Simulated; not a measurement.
Job for the program: R-wB97X-V/def2-TZVPPD on C3H8O (SMILES CC(C)O). Files ending in .json are basis or fitting sets from the Basis Set Exchange.

Input for the program:
```yaml
crystal:
  periodic: [false, false, false]
  atoms:
    - {symbol: C, position_ang: [1.03674857, -1.18281151, 3.92091390]}
    - {symbol: C, position_ang: [0.12856686, -0.01046864, 4.25923978]}
    - {symbol: C, position_ang: [0.69918099, 1.32254473, 3.81521342]}
    - {symbol: O, position_ang: [-1.15047734, -0.14703002, 3.60105557]}
    - {symbol: H, position_ang: [1.99912189, -1.07950051, 4.42604919]}
    - {symbol: H, position_ang: [1.20905772, -1.22973469, 2.84447394]}
    - {symbol: H, position_ang: [0.59367671, -2.12877663, 4.24306576]}
    - {symbol: H, position_ang: [-0.04847993, 0.01603193, 5.34122316]}
    - {symbol: H, position_ang: [0.00716894, 2.13168900, 4.05043321]}
    - {symbol: H, position_ang: [0.87841215, 1.31522512, 2.73882219]}
    - {symbol: H, position_ang: [1.64471697, 1.51637489, 4.32336332]}
    - {symbol: H, position_ang: [-1.53907401, -0.99182370, 3.85497037]}
basis:
  gaussian:
    orbitals: def2-TZVPPD.json
hamiltonian:
  xc: {name: wB97X-V}
scf: {lower_state_search: off}
```

It printed:

```
WARN dft: RAYON_NUM_THREADS=1 ignored (pool sized by the plan → 1); use --threads N
Functional definition: wB97X-V
these checks for a lower state are left out or cut short: stability, starts, cluster_reference, orbital_swaps, neighbouring_geometries, increment
integrals: 0.25 GiB planned
1178 factors; their error is unknown
integrals: 0.28 GiB planned
401 factors; integrals over basis functions are off by at most 1.8e-5 eV
mean field: 1.76 GiB planned
mean field evaluation 1: about -5284.0767 eV, gradient 5.2e1 eV
mean field evaluation 2: about -5285.7220 eV, gradient 4.6e1 eV
mean field evaluation 4: about -5289.3669 eV, gradient 1.9e0 eV
mean field evaluation 8: about -5289.3819 eV, gradient 1.1e-1 eV
mean field evaluation 16: about -5289.3493 eV, gradient 1.6e-4 eV
mean field -5289.34932239 eV, -194.3800023481 hartree, gradient 9.5e-6 eV, S^2 0.000000; 0 other end points of the search recorded, 0 dependent functions left out
reference -5289.34932004 eV, -194.3800022618 hartree; 17, 17 occupied and 270, 270 virtual orbitals, 1178 factors
Total energy: -5289.34932004 eV, -194.3800022618 hartree
Checks for a lower state left out: stability, starts, cluster_reference, orbital_swaps, neighbouring_geometries, increment
```

The run converged.

Cost: about 14 core-seconds (a rough figure).
